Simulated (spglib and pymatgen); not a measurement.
Space group Cmmm (No. 65); a = 13.399 Å, b = 13.403 Å, c = 3.053 Å, α = β = γ = 90.00°

| atom | site | symmetry | x | y | z |
|---|---|---|---|---|---|
| Sc | 4g | 2mm | 0.1747 | 0.0000 | 0.0000 |
| Nb | 4e | ..2/m | 0.2500 | 0.2500 | 0.0000 |
| Nb | 4i | m2m | 0.0000 | 0.3233 | 0.0000 |
| B | 4g | 2mm | 0.3775 | 0.0000 | 0.0000 |
| B | 4i | m2m | 0.0000 | 0.1194 | 0.0000 |
| Ru | 2c | mmm | 0.0000 | 0.5000 | 0.5000 |
| Ru | 2d | mmm | 0.5000 | 0.5000 | 0.5000 |
| Ru | 8q | ..m | 0.3271 | 0.1073 | 0.5000 |
| Ru | 8q | ..m | 0.1039 | 0.1799 | 0.5000 |

Task: Expand the sites to the full conventional cell.

Result: 40 atoms, in fractional coordinates:

| atom | x | y | z |
|---|---|---|---|
| Sc | 0.1747 | 0.0000 | 0.0000 |
| Sc | 0.3253 | 0.5000 | 0.0000 |
| Sc | 0.6747 | 0.5000 | 0.0000 |
| Sc | 0.8253 | 0.0000 | 0.0000 |
| Nb | 0.2500 | 0.2500 | 0.0000 |
| Nb | 0.2500 | 0.7500 | 0.0000 |
| Nb | 0.7500 | 0.2500 | 0.0000 |
| Nb | 0.7500 | 0.7500 | 0.0000 |
| Nb | 0.0000 | 0.3233 | 0.0000 |
| Nb | 0.0000 | 0.6767 | 0.0000 |
| Nb | 0.5000 | 0.1767 | 0.0000 |
| Nb | 0.5000 | 0.8233 | 0.0000 |
| B | 0.1225 | 0.5000 | 0.0000 |
| B | 0.3775 | 0.0000 | 0.0000 |
| B | 0.6225 | 0.0000 | 0.0000 |
| B | 0.8775 | 0.5000 | 0.0000 |
| B | 0.0000 | 0.1194 | 0.0000 |
| B | 0.0000 | 0.8806 | 0.0000 |
| B | 0.5000 | 0.3806 | 0.0000 |
| B | 0.5000 | 0.6194 | 0.0000 |
| Ru | 0.0000 | 0.5000 | 0.5000 |
| Ru | 0.5000 | 0.0000 | 0.5000 |
| Ru | 0.0000 | 0.0000 | 0.5000 |
| Ru | 0.5000 | 0.5000 | 0.5000 |
| Ru | 0.1729 | 0.3927 | 0.5000 |
| Ru | 0.1729 | 0.6073 | 0.5000 |
| Ru | 0.3271 | 0.1073 | 0.5000 |
| Ru | 0.3271 | 0.8927 | 0.5000 |
| Ru | 0.6729 | 0.1073 | 0.5000 |
| Ru | 0.6729 | 0.8927 | 0.5000 |
| Ru | 0.8271 | 0.3927 | 0.5000 |
| Ru | 0.8271 | 0.6073 | 0.5000 |
| Ru | 0.1039 | 0.1799 | 0.5000 |
| Ru | 0.1039 | 0.8201 | 0.5000 |
| Ru | 0.3961 | 0.3201 | 0.5000 |
| Ru | 0.3961 | 0.6799 | 0.5000 |
| Ru | 0.6039 | 0.3201 | 0.5000 |
| Ru | 0.6039 | 0.6799 | 0.5000 |
| Ru | 0.8961 | 0.1799 | 0.5000 |
| Ru | 0.8961 | 0.8201 | 0.5000 |

Coordinates from mp-1219294 of the Materials Project (computed, not measured). Analysis: spglib and pymatgen, 0.01 Å.
